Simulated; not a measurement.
Stretching the Si1–H4 bond in H2I2Si (SMILES I[SiH2]I) (multiplicity 1 held, fragments rigid). Energies count from the point at 1.473 Å.
Geometry at that point (charge 0, multiplicity 1):
| atom | x (Å) | y (Å) | z (Å) |
|---|---|---|---|
| Si | -0.0122 | -1.1781 | 0.0394 |
| I | 2.0298 | 0.1732 | 0.0177 |
| I | -2.0258 | 0.2136 | -0.0307 |
| H | -0.0349 | -1.9618 | 1.2861 |
| H | -0.0066 | -2.0437 | -1.1520 |

R- and RO- levels are restricted; in cc, def2 and unpolarised 6-31G sets they are followed outwards from rest. U- levels take the lowest unrestricted solution at each point, which mixes spins at long bonds. Active spaces are followed from a long bond inwards. Levels need not reach the same state.

Correlated levels freeze the cores. Filled d and f shells under p-block atoms count as core.

Run with an electronic-structure code (Gaussian basis) for Hartree–Fock, density functionals and correlated methods. Each number belongs to the level named beside it. In def2 rows elements past Kr take small-core potentials, without spin–orbit coupling.

Energies in kcal/mol.

```json
[
 {"R (Å)": "1.178", "R-SCS-MP2/def2-SVP": "31.3", "U-CCSD(T)/def2-SVP": "31.5", "R-CCSDT/def2-SVP": "31.5", "R-CCSDT(Q)/def2-SVP": "31.5", "CASSCF(2,2)/def2-SVP": "33.5", "FIC-MRCISD+Q on CASSCF(2,2)/def2-SVP": "31.4"},
 {"R (Å)": "1.325", "R-SCS-MP2/def2-SVP": "6.3", "U-CCSD(T)/def2-SVP": "6.4", "R-CCSDT/def2-SVP": "6.4", "R-CCSDT(Q)/def2-SVP": "6.4", "CASSCF(2,2)/def2-SVP": "7.4", "FIC-MRCISD+Q on CASSCF(2,2)/def2-SVP": "6.4"},
 {"R (Å)": "1.473", "R-SCS-MP2/def2-SVP": "0.0", "U-CCSD(T)/def2-SVP": "0.0", "R-CCSDT/def2-SVP": "0.0", "R-CCSDT(Q)/def2-SVP": "0.0", "CASSCF(2,2)/def2-SVP": "0.0", "FIC-MRCISD+Q on CASSCF(2,2)/def2-SVP": "0.0"},
 {"R (Å)": "1.620", "R-SCS-MP2/def2-SVP": "3.9", "U-CCSD(T)/def2-SVP": "3.6", "R-CCSDT/def2-SVP": "3.6", "R-CCSDT(Q)/def2-SVP": "3.6", "CASSCF(2,2)/def2-SVP": "2.7", "FIC-MRCISD+Q on CASSCF(2,2)/def2-SVP": "3.6"},
 {"R (Å)": "1.767", "R-SCS-MP2/def2-SVP": "13.0", "U-CCSD(T)/def2-SVP": "12.2", "R-CCSDT/def2-SVP": "12.2", "R-CCSDT(Q)/def2-SVP": "12.1", "CASSCF(2,2)/def2-SVP": "10.3", "FIC-MRCISD+Q on CASSCF(2,2)/def2-SVP": "12.2"},
 {"R (Å)": "1.988", "R-SCS-MP2/def2-SVP": "30.4", "U-CCSD(T)/def2-SVP": "28.4", "R-CCSDT/def2-SVP": "28.3", "R-CCSDT(Q)/def2-SVP": "28.3", "CASSCF(2,2)/def2-SVP": "25.4", "FIC-MRCISD+Q on CASSCF(2,2)/def2-SVP": "28.4"},
 {"R (Å)": "2.209", "R-SCS-MP2/def2-SVP": "48.2", "U-CCSD(T)/def2-SVP": "44.7", "R-CCSDT/def2-SVP": "44.2", "R-CCSDT(Q)/def2-SVP": "44.1", "CASSCF(2,2)/def2-SVP": "40.5", "FIC-MRCISD+Q on CASSCF(2,2)/def2-SVP": "44.4"},
 {"R (Å)": "2.577", "R-SCS-MP2/def2-SVP": "73.9", "U-CCSD(T)/def2-SVP": "66.8", "R-CCSDT/def2-SVP": "65.0", "R-CCSDT(Q)/def2-SVP": "64.8", "CASSCF(2,2)/def2-SVP": "60.4", "FIC-MRCISD+Q on CASSCF(2,2)/def2-SVP": "65.2"},
 {"R (Å)": "2.945", "R-SCS-MP2/def2-SVP": "92.6", "U-CCSD(T)/def2-SVP": "80.3", "R-CCSDT/def2-SVP": "77.3", "R-CCSDT(Q)/def2-SVP": "76.9", "CASSCF(2,2)/def2-SVP": "72.3", "FIC-MRCISD+Q on CASSCF(2,2)/def2-SVP": "77.5"},
 {"R (Å)": "3.387", "R-SCS-MP2/def2-SVP": "106.3", "U-CCSD(T)/def2-SVP": "85.6", "R-CCSDT/def2-SVP": "84.2", "R-CCSDT(Q)/def2-SVP": "83.5", "CASSCF(2,2)/def2-SVP": "78.8", "FIC-MRCISD+Q on CASSCF(2,2)/def2-SVP": "84.2"},
 {"R (Å)": "3.976", "R-SCS-MP2/def2-SVP": "112.1", "U-CCSD(T)/def2-SVP": "86.9", "R-CCSDT/def2-SVP": "87.1", "R-CCSDT(Q)/def2-SVP": "85.9", "CASSCF(2,2)/def2-SVP": "81.4", "FIC-MRCISD+Q on CASSCF(2,2)/def2-SVP": "86.9"},
 {"R (Å)": "4.713", "R-SCS-MP2/def2-SVP": "104.6", "U-CCSD(T)/def2-SVP": "87.1", "R-CCSDT/def2-SVP": "87.9", "R-CCSDT(Q)/def2-SVP": "86.4", "CASSCF(2,2)/def2-SVP": "82.0", "FIC-MRCISD+Q on CASSCF(2,2)/def2-SVP": "87.5"}
]
```

Doubts at one or more of the structures used: a restricted determinant that unrestricted orbitals would lower (R-SCS-MP2/def2-SVP, R-CCSDT/def2-SVP, R-CCSDT(Q)/def2-SVP); a spin-contaminated determinant (U-CCSD(T)/def2-SVP); T1 above 0.05 (U-CCSD(T)/def2-SVP); other coupled-cluster roots lie near (R-CCSDT/def2-SVP, R-CCSDT(Q)/def2-SVP).

The program is an electronic-structure code.
